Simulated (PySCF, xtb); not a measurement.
C₂H₆As, SMILES [As](C)C, multiplicity 2.

Harmonic wavenumbers (cm⁻¹) from GFN2-xTB in xtb at its own minimum, in rising order: 119, 147, 219, 566, 573, 768, 773, 774, 866, 1309, 1322, 1459, 1462, 1468, 1470, 2967, 2971, 2975, 2980, 3010, 3013.

Question: What does B3LYP-D3(BJ)/def2-SVP run with PySCF give at its own minimum? (The exact figures need the calculation; the answer reports its results.)

Answer: 119, 146, 220, 569, 573, 749, 761, 777, 906, 1250, 1268, 1426, 1428, 1438, 1442, 3022, 3023, 3113, 3113, 3140, 3140. Paired by order, the mean absolute difference is 45 cm⁻¹ and the zero-point energies are 44.6 and 45.2 kcal/mol.
